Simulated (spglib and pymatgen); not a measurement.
RbTe: hexagonal, a = 9.9896 Å, b = 9.9896 Å, c = 6.7277 Å, α = 90.00°, β = 90.00°, γ = 120.00°.

Task: Give the spacings of the planes (3 -1 0) and (-1 3 0) and the angle between them.

Result: d(3 -1 0) = 3.270 Å, d(-1 3 0) = 3.270 Å, angle between normals 98.2°; both lie in the zone [001].

Task: Give the spacings of the planes (3 -1 3) and (121) and the angle between them.

Result: d(3 -1 3) = 1.849 Å, d(121) = 2.941 Å, angle between normals 52.1°; both lie in the zone [-1 0 1].

Task: Compute d for (112) and (-1 3 2) and their interplanar angle.

Result: d(112) = 2.790 Å, d(-1 3 2) = 2.345 Å, angle between normals 32.8°; both lie in the zone [-1 -1 1].

The structure is the DFT-relaxed one (GGA, GGA+U or r2SCAN) of Materials Project entry mp-9064. By spglib and pymatgen, symprec 0.01 Å.
